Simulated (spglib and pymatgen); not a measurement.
Space group P6₃/mmc (No. 194); a = b = 4.5708 Å, c = 9.0808 Å, α = β = 90.00°, γ = 120.00°

```tsv
atom	site	symmetry	x	y	z
Gd	2c	-6m2	0.3333	0.6667	0.2500
In	2a	-3m.	0.0000	0.0000	0.0000
Pt	4f	3m.	0.6667	0.3333	0.0900
```

Describe the stacking of atomic layers parallel to (110) and the surface mesh of an ideal cut.

Surface mesh 7.917 Å × 9.081 Å, angle 90.0°, area 71.89 Å². The stacking repeats (up to a lateral shift) every 2.285 Å. Layers (atoms within 0.1 Å grouped), per mesh:

```csv
layer,height (Å),atoms,gap to next (Å)
1,0.00,Pt4 Gd2 In2,2.29
```

The structure is the DFT-relaxed one (GGA, GGA+U or r2SCAN) of Materials Project entry mp-22656. Analysis: spglib and pymatgen, 0.01 Å.
